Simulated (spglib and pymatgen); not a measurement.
```cif
data_Co2P2Sm2
_chemical_formula_sum 'Sm2 Co2 P2'
_space_group_name_H-M_alt 'P4/nmm :1'
_space_group_IT_number 129
_space_group_name_Hall 'P 4ab 2ab -1ab'
_cell_length_a 3.89088
_cell_length_b 3.89088
_cell_length_c 7.51665
_cell_angle_alpha 90.000
_cell_angle_beta 90.000
_cell_angle_gamma 90.000
loop_
_space_group_symop_operation_xyz
  'x, y, z'
  '-y+1/2, x+1/2, z'
  '-x, -y, z'
  'y+1/2, -x+1/2, z'
  'x+1/2, -y+1/2, -z'
  '-y, -x, -z'
  '-x+1/2, y+1/2, -z'
  'y, x, -z'
  '-x+1/2, -y+1/2, -z'
  'y, -x, -z'
  'x+1/2, y+1/2, -z'
  '-y, x, -z'
  '-x, y, z'
  'y+1/2, x+1/2, z'
  'x, -y, z'
  '-y+1/2, -x+1/2, z'
loop_
_atom_site_label
_atom_site_type_symbol
_atom_site_symmetry_multiplicity
_atom_site_Wyckoff_symbol
_atom_site_fract_x
_atom_site_fract_y
_atom_site_fract_z
_atom_site_occupancy
Sm1 Sm 2 c 0.00000 0.50000 0.29874 1
Co1 Co 2 a 0.00000 0.00000 0.00000 1
P1 P 2 c 0.50000 0.00000 0.16327 1
```

Problem. How many optical modes are there at Γ, of which symmetry, and which show in IR and Raman spectra?

Solution. Point group 4/mmm, 6 atoms in the primitive cell, 18 modes. Γ = 2A1g + B1g + 3Eg + 3A2u + 3Eu. Acoustic: A2u + Eu. IR active: 2A2u + 2Eu. Raman active: 2A1g + B1g + 3Eg. Silent: none. (Labels as in phonopy's character tables, standard setting.)

Problem. Can this crystal be polar, piezoelectric or chiral, and how many independent tensor components has it?

Solution. 
```
Property                                                                                Value
------------------------  -------------------------------------------------------------------
Point group                                                                             4/mmm
Centre of inversion                                                                       yes
Chiral (Sohncke) group                                                                     no
Spontaneous polarisation                                                            forbidden
Dielectric tensor                                       2 independent; non-zero ε11, ε22, ε33
Piezoelectric tensor                                                                 all zero
Elastic tensor            6 independent; non-zero C11, C12, C13, C22, C23, C33, C44, C55, C66
```

(Cartesian frame: a along x, b in the xy plane; Voigt indices.)

Structure: Materials Project mp-1019099, relaxed with DFT. Analysis: spglib and pymatgen, 0.01 Å.
